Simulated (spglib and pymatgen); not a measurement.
The cell below is in an arbitrary setting: basis, origin, orientation and order of atoms are not standard.

```cif
data_Al16Te24
_chemical_formula_sum 'Al16 Te24'
_space_group_name_H-M_alt 'P 1'
_space_group_IT_number 1
_cell_length_a 14.91760
_cell_length_b 14.77426
_cell_length_c 7.24797
_cell_angle_alpha 90.230
_cell_angle_beta 119.069
_cell_angle_gamma 89.888
loop_
_space_group_symop_operation_xyz
  'x, y, z'
loop_
_atom_site_label
_atom_site_type_symbol
_atom_site_fract_x
_atom_site_fract_y
_atom_site_fract_z
_atom_site_occupancy
Al1 Al 0.80731 0.54667 0.41194 1
Al2 Al 0.65111 0.05847 0.74544 1
Al3 Al 0.48971 0.55267 0.08324 1
Al4 Al 0.98971 0.42447 0.44424 1
Al5 Al 0.30891 0.93047 0.75234 1
Al6 Al 0.15111 0.91867 0.10484 1
Al7 Al 0.62651 0.92447 0.08104 1
Al8 Al 0.46721 0.93547 0.41264 1
Al9 Al 0.64901 0.54167 0.75164 1
Al10 Al 0.96511 0.55847 0.05944 1
Al11 Al 0.96721 0.04167 0.06984 1
Al12 Al 0.46511 0.41867 0.41884 1
Al13 Al 0.14901 0.43547 0.09444 1
Al14 Al 0.30731 0.43047 0.75074 1
Al15 Al 0.12651 0.05267 0.72004 1
Al16 Al 0.80891 0.04667 0.41354 1
Te1 Te 0.63431 0.36907 0.73964 1
Te2 Te 0.29601 0.10287 0.74104 1
Te3 Te 0.30111 0.34727 0.41404 1
Te4 Te 0.63591 0.10557 0.08504 1
Te5 Te 0.32021 0.60287 0.76524 1
Te6 Te 0.80111 0.62987 0.73624 1
Te7 Te 0.65171 0.62707 0.08314 1
Te8 Te 0.64101 0.87757 0.74054 1
Te9 Te 0.79601 0.87427 0.39904 1
Te10 Te 0.13591 0.87157 0.73484 1
Te11 Te 0.98031 0.60557 0.42944 1
Te12 Te 0.46451 0.85007 0.08114 1
Te13 Te 0.31511 0.84727 0.42804 1
Te14 Te 0.96451 0.12707 0.39594 1
Te15 Te 0.47521 0.59957 0.42374 1
Te16 Te 0.81511 0.12987 0.75024 1
Te17 Te 0.97521 0.37757 0.07474 1
Te18 Te 0.13431 0.60807 0.07704 1
Te19 Te 0.48031 0.37157 0.07924 1
Te20 Te 0.14101 0.09957 0.08954 1
Te21 Te 0.15171 0.35007 0.76834 1
Te22 Te 0.48191 0.10807 0.42464 1
Te23 Te 0.82021 0.37427 0.42324 1
Te24 Te 0.98191 0.86907 0.08724 1
```

**Question.** What is the symmetry of this crystal? Give space group, standard cell and sites.

**Answer.** Monoclinic, point group 2/m, Pearson symbol mP40; the primitive cell holds 40 atoms. Sites, in one of the equivalent choices of origin:

Space group P2₁/c (No. 14); a = 7.248 Å, b = 13.038 Å, c = 14.774 Å, α = γ = 90.00°, β = 90.23°

```csv
atom,site,symmetry,x,y,z
Al,4e,1,0.4194,0.2492,0.1919
Al,4e,1,0.0703,0.9070,0.3199
Al,4e,1,0.0786,0.5909,0.3031
Al,4e,1,0.5695,0.4316,0.3141
Te,4e,1,0.0889,0.2430,0.1087
Te,4e,1,0.4210,0.2621,0.3643
Te,4e,1,0.0755,0.9171,0.1390
Te,4e,1,0.0813,0.5762,0.1305
Te,4e,1,0.5926,0.0936,0.1115
Te,4e,1,0.5749,0.4222,0.1330
```

The structure is the DFT-relaxed one (GGA, GGA+U or r2SCAN) of Materials Project entry mp-29502. By spglib and pymatgen, symprec 0.01 Å.
